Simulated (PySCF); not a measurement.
Gas-phase reaction: H₃SiGeH₃ = GeH₂ + 2 H + SiH₂

Method: PySCF energies plus ideal-gas RRHO corrections (1 bar). † marks an energy on the PBE0/def2-TZVP geometry and frequencies; other levels use their own. CCSD(T) freezes the core. 6-31G* has spherical d functions here. Open shells (unrestricted): H (multiplicity 2); the rest are closed-shell singlets. B3LYP is the form with VWN-RPA correlation. Ge: all electrons, no relativistic terms. GeH₂: computed as isolated molecules; such fragments, hydroxides, amides, oligomers or adducts are transient or little studied in the gas. CCSD(T) isn't extrapolated to the basis-set limit; its ΔH°(298 K) is 811.2 kJ in def2-SVP and 845.5 kJ in def2-TZVPP. The harmonic model lacks anharmonicity and excited electronic states, which grow with temperature; levels with a mode under 35 cm⁻¹ are left out. Internal rotation in H₃SiGeH₃ is treated as a harmonic vibration of one conformer, which makes the entropy rough.

| level | ΔE electronic, kJ | ΔH°(298 K), kJ | ΔS°(298 K), J/K | ΔG°(1600 K), kJ |
|---|---|---|---|---|
| B3LYP/6-31G* | 868 | 819 | 364 | 225 |
| BLYP/def2-TZVP† | 841 | 792 | 365 | 198 |
| CCSD(T)/def2-TZVPP† | 895 | 845 | 365 | 252 |
| HF/6-31G* | 755 | 702 | 367 | 100 |
| M06-2X/def2-TZVP† | 875 | 826 | 365 | 232 |
| PBE0/def2-TZVP | 897 | 848 | 365 | 254 |
| LDA/def2-TZVP† | 986 | 936 | 365 | 343 |
| ωB97M-V/def2-TZVP† | 882 | 833 | 365 | 239 |
ΔH° is lowest at HF/6-31G* and highest at LDA/def2-TZVP†. No reference value is set beside these.
